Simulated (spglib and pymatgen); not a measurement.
# Rb2Mo(OF2)2 in Ama2

```cif
data_F16Mo4O8Rb8
_chemical_formula_sum 'Rb8 Mo4 O8 F16'
_space_group_name_H-M_alt 'Ama2'
_space_group_IT_number 40
_space_group_name_Hall 'A 2 -2a'
_cell_length_a 7.20447
_cell_length_b 14.67953
_cell_length_c 6.16324
_cell_angle_alpha 90.000
_cell_angle_beta 90.000
_cell_angle_gamma 90.000
loop_
_atom_site_label
_atom_site_type_symbol
_atom_site_symmetry_multiplicity
_atom_site_Wyckoff_symbol
_atom_site_fract_x
_atom_site_fract_y
_atom_site_fract_z
_atom_site_occupancy
Rb1 Rb 4 b 0.75000 0.05564 0.49697 1
Rb2 Rb 4 b 0.25000 0.26521 0.48597 1
Mo1 Mo 4 b 0.25000 0.11338 0.00233 1
O1 O 8 c 0.06230 0.11709 0.18422 1
F1 F 4 b 0.25000 0.48282 0.45689 1
F2 F 8 c 0.07080 0.62027 0.23741 1
F3 F 4 b 0.25000 0.24838 0.96308 1
```

How many optical modes are there at Γ, of which symmetry, and which show in IR and Raman spectra?

Point group mm2, 18 atoms in the primitive cell, 54 modes. Γ = 16A1 + 11A2 + 11B1 + 16B2. Acoustic: A1 + B1 + B2. IR active: 15A1 + 10B1 + 15B2. Raman active: 15A1 + 11A2 + 10B1 + 15B2. Silent: none. (Labels as in phonopy's character tables, standard setting.)…

Coordinates from mp-1209465 of the Materials Project (computed, not measured). By spglib and pymatgen, symprec 0.01 Å.
